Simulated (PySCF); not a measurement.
C₂H₆O₂Si₂. Atoms are numbered in the order given.

```xyz
12

C      0.6605     0.1238     1.6658
C     -0.6605    -0.1238     1.6658
O     -1.4811    -0.2775     0.5842
Si    -1.1568     0.1823    -1.0127
Si     1.1568    -0.1823    -1.0127
O      1.4811     0.2775     0.5842
H      1.1807     0.2349     2.6203
H     -1.1807    -0.2349     2.6203
H     -2.0165    -0.6599    -1.8849
H     -1.5033     1.6192    -1.2260
H      1.5033    -1.6192    -1.2260
H      2.0165     0.6599    -1.8849
```

Coordinates come from a B3LYP-D3(BJ)/def2-SVP optimisation. This is a generated structure with no PubChem entry under its InChIKey; it may be hypothetical.

Level of theory: SMD-B3LYP/6-31G* (PySCF).

Solvation free energies are E(SMD) − E(gas) at the gas-phase geometry, for 1 M in both phases. In vacuum the dipole moment is 0.87 D.

**Question.** Rank water, 1-octanol, chlorobenzene by solvation free energy, most negative first.

**Answer.** chlorobenzene (-2.3 kcal/mol), 1-octanol (-1.6 kcal/mol), water (0.3 kcal/mol)
